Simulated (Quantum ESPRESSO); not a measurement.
Field gradients of Cs₂NaBiF₆ from the PAW reconstruction of the field gradient on a scalar-relativistic PBE ground state (a modified build of Quantum ESPRESSO, JTH datasets), 30 Ha, k-mesh 4×4×4 through Γ:

```
BiCs2NaF6
1.0
    0.00000     4.67263     4.67263
    4.67263     0.00000     4.67263
    4.67263     4.67263     0.00000
Cs Na Bi F
2 1 1 6
Cartesian
  2.33632   2.33632   2.33632
  7.00895   7.00895   7.00895
  4.67263   4.67263   4.67263
  0.00000   0.00000   0.00000
  4.67263   4.67263   2.28520
  4.67263   4.67263   7.06007
  2.28520   4.67263   4.67263
  7.06007   4.67263   4.67263
  4.67263   2.28520   4.67263
  4.67263   7.06007   4.67263
```
The cell comes from the Materials Project (a computed structure). It is Cs2NaBiF6 in Fm-3m; whether this form has been observed was not checked. Stability against distortions was not tested.

Vzz is the sum of three terms, each taken along its main axis: the smooth valence density, the ions (nucleus and frozen core) with the augmentation charges of all other spheres, and the all-electron minus smooth density in the atom's own sphere. The split hangs on the datasets.  Cores are frozen. Against all-electron runs on small test molecules, this scheme's |Vzz| missed by −6 to +4 % (−29 % in KF) on F.

```tsv
site	smooth valence density	ions and other spheres	own sphere	Vzz (a.u.)
F (atoms 5, 6, 7, 8, 9, 10)	-0.123	0.222	…	…
```

Task: What belongs in the gaps?

Result: 
- F (atoms 5, 6, 7, 8, 9, 10), own sphere: 0.431
- F (atoms 5, 6, 7, 8, 9, 10), Vzz (a.u.): 0.531
